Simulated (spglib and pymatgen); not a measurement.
An unreduced description of a crystal follows.

```yaml
crystal:
  lattice:
    - [-7.08852, 0.00000, -4.17581]
    - [-3.54426, 6.13884, 0.00000]
    - [10.63278, -6.13884, 0.00000]
  atoms:
    - { symbol: Al, position: [0.06344, 0.27176, 0.83701] }
    - { symbol: Al, position: [0.06344, 0.57819, 0.60582] }
    - { symbol: Al, position: [0.06344, 0.27176, 0.06820] }
    - { symbol: Gd, position: [0.56344, 0.12247, 0.91891] }
    - { symbol: Gd, position: [0.56344, 0.12247, 0.33701] }
    - { symbol: Gd, position: [0.56344, 0.37677, 0.75511] }
    - { symbol: Pd, position: [0.06344, 0.04057, 0.17034] }
    - { symbol: Pd, position: [0.06344, 0.04057, 0.50368] }
    - { symbol: Pd, position: [0.56344, 0.54057, 0.33701] }
```

Problem. Find the space group, the conventional cell and the occupied Wyckoff positions.

Solution. Hexagonal, point group -6m2, Pearson symbol hP9; the primitive cell holds 9 atoms. Sites, in one of the equivalent choices of origin:

Space group P-62m (No. 189); a = b = 7.0885 Å, c = 4.1758 Å, α = β = 90.00°, γ = 120.00°

```json
[
 {"atom": "Gd", "site": "3g", "symmetry": "m2m", "x": "0.4181", "y": "0.4181", "z": "0.5000"},
 {"atom": "Al", "site": "3f", "symmetry": "m2m", "x": "0.0000", "y": "0.2312", "z": "0.0000"},
 {"atom": "Pd", "site": "2c", "symmetry": "-6..", "x": "0.3333", "y": "0.6667", "z": "0.0000"},
 {"atom": "Pd", "site": "1b", "symmetry": "-62m", "x": "0.0000", "y": "0.0000", "z": "0.5000"}
]
```

Coordinates from mp-20058 of the Materials Project (computed, not measured). Analysis: spglib and pymatgen, 0.01 Å.
